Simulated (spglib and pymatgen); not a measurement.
# TmAlGe in Cmcm

```cif
data_Al4Ge4Tm4
_chemical_formula_sum 'Tm4 Al4 Ge4'
_space_group_name_H-M_alt 'Cmcm'
_space_group_IT_number 63
_space_group_name_Hall '-C 2c 2'
_cell_length_a 3.99626
_cell_length_b 10.27971
_cell_length_c 5.68017
_cell_angle_alpha 90.000
_cell_angle_beta 90.000
_cell_angle_gamma 90.000
loop_
_atom_site_label
_atom_site_type_symbol
_atom_site_symmetry_multiplicity
_atom_site_Wyckoff_symbol
_atom_site_fract_x
_atom_site_fract_y
_atom_site_fract_z
_atom_site_occupancy
Tm1 Tm 4 c 0.00000 0.69013 0.25000 1
Al1 Al 4 a 0.00000 0.00000 0.00000 1
Ge1 Ge 4 c 0.00000 0.39309 0.25000 1
```

### Question
Describe the stacking of atomic layers parallel to (100) and the surface mesh of an ideal cut.

### Answer
Surface mesh 5.680 Å × 10.280 Å, angle 90.0°, area 58.39 Å². The stacking repeats (up to a lateral shift) every 1.998 Å. Layers (atoms within 0.1 Å grouped), per mesh:

| layer | height (Å) | atoms | gap to next (Å) |
|---|---|---|---|
| 1 | 0.00 | Al2 Ge2 Tm2 | 2.00 |

The structure is the DFT-relaxed one (GGA, GGA+U or r2SCAN) of Materials Project entry mp-1072024. By spglib and pymatgen, symprec 0.01 Å.
